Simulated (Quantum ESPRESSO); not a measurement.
**Quadrupole interaction in MgO**

```
CELL_PARAMETERS angstrom
      3.48638     0.00000     0.00000
     -1.74319     3.01929     0.00000
      0.00000     0.00000     4.17804
ATOMIC_POSITIONS crystal
  Mg 0.66667 0.33333 0.75000
  Mg 0.33333 0.66667 0.25000
  O  0.66667 0.33333 0.25000
  O  0.33333 0.66667 0.75000
```
Geometry: a computed entry of the Materials Project; it was not checked against measured cells. It is MgO in P6₃/mmc; whether this form has been observed was not checked. Stability against distortions was not tested.

Convention: |Vzz| is the largest principal value, η_Q = (Vxx − Vyy)/Vzz, |C_Q| = |eQVzz/h|. Cores are frozen. Against all-electron runs on small test molecules, this scheme's |Vzz| missed by −2 to +6 % on O.

Quadrupole moments taken as inputs (sizes, barn, from the tables of PySCF and pymatgen): ²⁵Mg 0.199, ¹⁷O 0.0256.

Problem. What do the calculations give at each independent site (field gradients by PBE PAW (JTH datasets; density from pw.x of a modified build of Quantum ESPRESSO, gradients reconstructed from it by a script), 22.5 Ha, k-mesh 7×7×6 through Γ)?

Solution. 
```json
[
 {"site": "Mg (atoms 1, 2)", "site symmetry": "-6m2", "Vzz (10²¹ V/m²)": "under 0.2", "η_Q": "–", "∣C_Q∣ (MHz)": "under 0.94 (²⁵Mg)"},
 {"site": "O (atoms 3, 4)", "site symmetry": "-6m2", "Vzz (10²¹ V/m²)": "-0.65", "η_Q": "0.00", "∣C_Q∣ (MHz)": "0.40 (¹⁷O)"}
]
```
